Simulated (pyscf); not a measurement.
Four-centre exchange: H₂N–Zr(NH₂)(NH₂)–NH₂ (SMILES [NH2][Zr]([NH2])([NH2])[NH2]) + H₂S (SMILES S) -> H₂N–Zr(NH₂)(NH₂)–SH (SMILES [NH2][Zr]([NH2])([NH2])[SH]) + NH₃ (SMILES N)

Gas phase, singlet surface, charge 0. Bonds broken: Zr1–N2, S14–H15. Bonds formed: Zr1–S14, N2–H15. Optimised with ωB97X-D3(BJ)/def2-SVP in PySCF.

Transition state (Å):

```xyz
16

Zr     0.2232    -0.0586     0.3604
N      0.7378     1.9445    -0.2798
N     -0.7487    -1.0701    -1.1263
N     -1.2424     0.3088     1.7362
N      1.6688    -0.9804     1.4847
H      0.1392     2.4963    -0.8946
H      1.2908     2.5927     0.2808
H     -0.2951    -1.5947    -1.8714
H     -1.7537    -1.2230    -1.1811
H     -1.6789    -0.3872     2.3397
H     -1.6749     1.2094     1.9337
H      2.4171    -1.5824     1.1488
H      1.6493    -1.0266     2.5022
S      2.3070    -0.1321    -1.6874
H      1.6747     1.1350    -1.1618
H      3.3602    -0.0468    -0.8532
```

One imaginary mode, 654i cm⁻¹; descent along it reached the two sides named, in the forms told below.

```
bond     change  reactant side (Å)  saddle  product side
-------  ------  -----------------  ------  ------------
Zr1–N2   breaks              2.079   2.165         2.455
S14–H15  breaks              1.358   1.510           2.9
Zr1–S14   forms                3.1     2.9         2.529
N2–H15    forms              2.226   1.520         1.020
```

Electronic energies relative to the separated reactants (eV):

```
level                   barrier  reaction energy  reverse barrier
----------------------  -------  ---------------  ---------------
ωB97X-D3(BJ)/def2-TZVP    -0.21            -0.63             0.42
PBE/def2-TZVP             -0.10            -0.52             0.42
r²SCAN/def2-TZVP          -0.16            -0.54             0.37
B3LYP-D3(BJ)/def2-TZVP    -0.09            -0.49             0.41
PBE0-D3(BJ)/def2-TZVP     -0.18            -0.56             0.38
M06-2X/def2-TZVP          -0.12            -0.49             0.37
ωB97M-D3(BJ)/def2-TZVP    -0.01            -0.46             0.45
HF/def2-TZVP               0.62            -0.45             1.07
```

With ωB97M-D3(BJ)/def2-TZVP energies and thermal terms (ideal gas, 1 atm, RRHO with modes under 100 cm⁻¹ raised to 100, one conformer, R ln 2 for chiral ones without a mode under 150 cm⁻¹), in eV:

```
T (K)    ΔH‡   ΔG‡     ΔH     ΔG
-----  -----  ----  -----  -----
298    -0.01  0.49  -0.36  -0.36
600    -0.01  1.00  -0.37  -0.36
900     0.02  1.49  -0.38  -0.35
1200    0.05  1.98  -0.39  -0.33
```

On the reactant side the descent ends in an adduct with a S–Zr contact, 0.37 eV under the separated species and 0.16 eV under the saddle at ωB97X-D3(BJ)/def2-TZVP. On the product side the descent ends in an adduct with a N–Zr contact (not fully relaxed), 0.89 eV under the separated species and 1.31 eV under the saddle at ωB97X-D3(BJ)/def2-TZVP. At ωB97X-D3(BJ)/def2-TZVP, PBE, r²SCAN, B3LYP-D3(BJ), PBE0-D3(BJ), M06-2X, ωB97M-D3(BJ) the saddle lies under the separated reactants, which points to a path from their complex (located at ωB97X-D3(BJ) alone). What is counted as formed (S–Zr) is already present as a longer contact in the reactant adduct; forming that adduct is a step of its own. What is counted as broken (N–Zr) persists as a longer contact in the product adduct; parting that adduct is a step of its own. This is the saddle that the search found; another between the same sides may lie lower. Elements past Kr carry the def2 core potentials, without spin-orbit coupling.
